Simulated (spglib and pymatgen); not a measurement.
Simulated powder pattern, Cu Kα1, λ = 1.54056 Å (kinematic, ideal powder, no thermal factors, no anomalous dispersion; the 14 strongest lines at most, above 1 %, up to 2θ = 90°):

```csv
2θ (°),I/Imax (%)
21.04,42
22.68,100
23.37,32
26.30,70
27.98,32
28.89,49
29.42,74
30.40,39
30.64,42
31.54,62
36.85,36
48.08,37
49.59,47
53.36,46
```

Question: Pick the candidate that matches the pattern.
(A) RbGaBr4, Pnma (No. 62), a = 11.8303 Å, b = 7.5632 Å, c = 9.9312 Å, α = β = γ = 90.00°
(B) RbSnBr3, Pnma (No. 62), a = 9.3343 Å, b = 4.5143 Å, c = 16.6364 Å, α = β = γ = 90.00°
(C) RbGa2Au3, Pnma (No. 62), a = 13.6355 Å, b = 5.6935 Å, c = 7.1948 Å, α = β = γ = 90.00°
(D) RbBi2Br7, P-1 (No. 2), a = 7.6363 Å, b = 9.6851 Å, c = 10.5541 Å, α = 75.91°, β = 84.18°, γ = 76.79°

Answer: A, RbGaBr4, Pnma (No. 62), a = 11.8303 Å, b = 7.5632 Å, c = 9.9312 Å, α = β = γ = 90.00°

Other candidates: RbGa2Au3, DFT-relaxed, Materials Project mp-1191301; RbBi2Br7, DFT-relaxed, Materials Project mp-1105176; RbSnBr3, DFT-relaxed, Materials Project mp-998778.

Coordinates from mp-1209533 of the Materials Project (computed, not measured). Analysis: spglib and pymatgen, 0.01 Å.
